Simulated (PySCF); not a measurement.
Gas-phase reaction: Na₂I₂ ⇌ 2 NaI

Method: PySCF energies (xtb for GFN2) plus ideal-gas RRHO corrections (1 bar). † marks an energy on the PBE0/def2-TZVP geometry and frequencies; other levels use their own. MP2 and CCSD(T) freeze the core. All species are closed-shell singlets. For Na the outer core is correlated in a valence basis, which is rough. I: scalar-relativistic def2 core potential, no spin-orbit coupling. MP2 isn't extrapolated to the basis-set limit; its ΔH°(298 K) is 183.1 kJ in def2-SVP and 178.3 kJ in def2-TZVPP. CCSD(T) isn't extrapolated to the basis-set limit; its ΔH°(298 K) is 183.6 kJ in def2-SVP and 177.1 kJ in def2-TZVPP. The harmonic model lacks anharmonicity and excited electronic states, which grow with temperature; levels with a mode under 35 cm⁻¹ are left out. Soft modes under 120 cm⁻¹ make the harmonic entropy rough for Na₂I₂.

```tsv
level	ΔE electronic, kJ	ΔH°(298 K), kJ	ΔS°(298 K), J/K	ΔG°(2000 K), kJ
CCSD(T)/def2-SVP†	186	184	125	-50
GFN2-xTB	127	125	115	-87
HF/def2-TZVP†	163	160	125	-73
MP2/def2-TZVPP†	181	178	125	-55
PBE/def2-TZVP†	167	164	125	-69
PBE0/def2-SVP†	178	175	125	-58
ωB97X-V/def2-TZVP†	178	176	125	-58
```
ΔH° is lowest at GFN2-xTB and highest at CCSD(T)/def2-SVP†. No reference value is set beside these.
